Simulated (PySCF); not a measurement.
Computed with B3LYP-D3(BJ)/def2-TZVP (PySCF). All species are isolated molecules in the gas phase. One relaxed conformer stands for a flexible species; it need not be the lowest. B3LYP has the VWN-RPA correlation part, as in Gaussian. Excitations are Tamm–Dancoff values on a coarser integration grid. The basis has no diffuse functions, so Rydberg states are missing or too high.

Reference species (SMILES): `C[Si](C)(C)S` (C–Si–S–H torsion 180°) (neutral, multiplicity 1).

The S1–T1 gap (TDA) is 0.45 eV. The T1 excitation (TDA) is 5.39 eV.

Changed species: `N#CS` (X = cyano; the reference has X = trimethylsilyl).

Q: Give the shifts of the S1–T1 gap (TDA) and T1 excitation (TDA).

A: the S1–T1 gap (TDA) drops by 0.02 eV, to 0.43 eV; the T1 excitation (TDA) drops by 0.52 eV, to 4.87 eV.
